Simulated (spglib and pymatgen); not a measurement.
## PtS: a form to analyse

```yaml
crystal:
  lattice:
    - [6.45204, 0.00000, 0.00000]
    - [0.00000, 6.45204, 0.00000]
    - [0.00000, 0.00000, 6.61852]
  atoms:
    - { symbol: Pt, position: [0.00000, 0.00000, 0.25000] }
    - { symbol: Pt, position: [0.00000, 0.00000, 0.75000] }
    - { symbol: Pt, position: [0.00000, 0.50000, 0.50000] }
    - { symbol: Pt, position: [0.50000, 0.00000, 0.00000] }
    - { symbol: Pt, position: [0.52855, 0.25587, 0.50000] }
    - { symbol: Pt, position: [0.47145, 0.74413, 0.50000] }
    - { symbol: Pt, position: [0.74413, 0.52855, 0.00000] }
    - { symbol: Pt, position: [0.25587, 0.47145, 0.00000] }
    - { symbol: S, position: [0.80604, 0.30705, 0.27331] }
    - { symbol: S, position: [0.19396, 0.69295, 0.72669] }
    - { symbol: S, position: [0.69295, 0.80604, 0.77331] }
    - { symbol: S, position: [0.30705, 0.19396, 0.22669] }
    - { symbol: S, position: [0.19396, 0.69295, 0.27331] }
    - { symbol: S, position: [0.80604, 0.30705, 0.72669] }
    - { symbol: S, position: [0.30705, 0.19396, 0.77331] }
    - { symbol: S, position: [0.69295, 0.80604, 0.22669] }
```

Give it as an XYZ file.


```xyz
16
Lattice="6.4520 0.0000 0.0000 0.0000 6.4520 0.0000 0.0000 0.0000 6.6185" Properties=species:S:1:pos:R:3 pbc="T T T"
Pt     0.0000     0.0000     1.6546
Pt     0.0000     0.0000     4.9639
Pt     0.0000     3.2260     3.3093
Pt     3.2260     0.0000     0.0000
Pt     3.4102     1.6509     3.3093
Pt     3.0418     4.8012     3.3093
Pt     4.8012     3.4102     0.0000
Pt     1.6509     3.0418     0.0000
S      5.2006     1.9811     1.8089
S      1.2514     4.4709     4.8096
S      4.4709     5.2006     5.1182
S      1.9811     1.2514     1.5004
S      1.2514     4.4709     1.8089
S      5.2006     1.9811     4.8096
S      1.9811     1.2514     5.1182
S      4.4709     5.2006     1.5004
```

Structure: Materials Project mp-1205321, relaxed with DFT. By spglib and pymatgen, symprec 0.01 Å.
